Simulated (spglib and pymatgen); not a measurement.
MgRh3 in Imm2

Space group Imm2 (No. 44); a = 2.757 Å, b = 8.712 Å, c = 4.714 Å, α = β = γ = 90.00°

```json
[
 {"atom": "Mg", "site": "2b", "symmetry": "mm2", "x": "0.5000", "y": "0.0000", "z": "0.1658"},
 {"atom": "Rh", "site": "4d", "symmetry": "m..", "x": "0.5000", "y": "0.2460", "z": "0.4945"},
 {"atom": "Rh", "site": "2a", "symmetry": "mm2", "x": "0.0000", "y": "0.0000", "z": "0.6785"}
]
```

Problem. Expand the sites to the full conventional cell.

Solution. 8 atoms, in fractional coordinates:

```tsv
atom	x	y	z
Mg	0.0000	0.5000	0.6658
Mg	0.5000	0.0000	0.1658
Rh	0.0000	0.2540	0.9945
Rh	0.0000	0.7460	0.9945
Rh	0.5000	0.2460	0.4945
Rh	0.5000	0.7540	0.4945
Rh	0.0000	0.0000	0.6785
Rh	0.5000	0.5000	0.1785
```

Coordinates from mp-865611 of the Materials Project (computed, not measured). By spglib and pymatgen, symprec 0.01 Å.
